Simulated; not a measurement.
Band structure of TePd (P1, 4 atoms in the cell).

```yaml
crystal:
  lattice:
    - [4.18201, 0.00000, 0.00000]
    - [-2.09101, 3.62173, 0.00000]
    - [0.00000, 0.00000, 5.73800]
  atoms:
    - { symbol: Te, position: [0.32786, 0.67168, 0.24168] }
    - { symbol: Te, position: [0.67485, 0.32971, 0.75134] }
    - { symbol: Pd, position: [0.99986, 0.99754, 0.00645] }
    - { symbol: Pd, position: [0.99743, 0.00107, 0.50053] }
```

Computed with PBEsol, PAW files made with PBE (plane waves).

Settings: kpoints.mp_grid.grid = 5 5 3; hamiltonian.xc = pbesol; hamiltonian.pseudopotentials = {kind: paw} (the program's default PAW files); scf.occupations.method = fermi_dirac; scf.occupations.width = 0.05 eV; kpoints.band_path.npoints = 8.

The starting cell comes from a database of computed structures (which also holds hypothetical and non-ambient phases and stackings), without a prior relaxation at this level. Its atoms were displaced at random from the sites of space group no. 194. Spin-orbit coupling is off. Spin polarisation is off.

Levels in eV from the Fermi level, bands 31 to 38:
```
point     31     32     33     34     35     36    37    38
-----  -----  -----  -----  -----  -----  -----  ----  ----
Γ      -1.28  -1.05  -0.41   0.33   1.53   1.72  2.25  2.99
M      -2.36  -2.21  -2.17  -1.66   0.65   2.08  3.76  3.81
K      -2.26  -2.20  -1.28  -1.11  -0.60  -0.58  2.79  5.77
A      -2.01  -1.86   0.66   0.67   0.74   0.75  4.22  4.32
L      -2.69  -2.52  -0.60  -0.41   0.30   0.36  3.08  3.12
H      -2.38  -2.35  -2.02  -1.95   1.86   1.90  5.07  5.12
```

Bands cross the Fermi level along this path, so the cell is metallic at this level.

Keys are those of the program.
